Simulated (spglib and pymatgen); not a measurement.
Here is the system:

```cif
data_Cu2P4Sm2
_chemical_formula_sum 'Sm2 Cu2 P4'
_space_group_name_H-M_alt 'P 1'
_space_group_IT_number 1
_cell_length_a 10.29613
_cell_length_b 10.29613
_cell_length_c 10.29613
_cell_angle_alpha 158.959
_cell_angle_beta 158.959
_cell_angle_gamma 29.928
loop_
_space_group_symop_operation_xyz
  'x, y, z'
loop_
_atom_site_label
_atom_site_type_symbol
_atom_site_fract_x
_atom_site_fract_y
_atom_site_fract_z
_atom_site_occupancy
Sm1 Sm 0.88371 0.88371 0.00000 1
Sm2 Sm 0.11629 0.11629 0.00000 1
Cu1 Cu 0.25000 0.75000 0.50000 1
Cu2 Cu 0.75000 0.25000 0.50000 1
P1 P 0.67659 0.67659 0.00000 1
P2 P 0.32341 0.32341 0.00000 1
P3 P 0.00000 0.50000 0.50000 1
P4 P 0.50000 0.00000 0.50000 1
```

Q: Reduce this cell to its standard setting and name the space group.

A: Tetragonal, point group 4/mmm, Pearson symbol tI16; the primitive cell holds 8 atoms. Sites, in one of the equivalent choices of origin:

Space group I4/mmm (No. 139); a = 3.760 Å, b = 3.760 Å, c = 19.894 Å, α = 90.00°, β = 90.00°, γ = 90.00°

```tsv
atom	site	symmetry	x	y	z
Sm	4e	4mm	0.0000	0.0000	0.1163
Cu	4d	-4m2	0.0000	0.5000	0.2500
P	4e	4mm	0.0000	0.0000	0.3234
P	4c	mmm.	0.0000	0.5000	0.0000
```

The structure is the DFT-relaxed one (GGA, GGA+U or r2SCAN) of Materials Project entry mp-8287. Worked out with spglib and pymatgen to 0.01 Å.
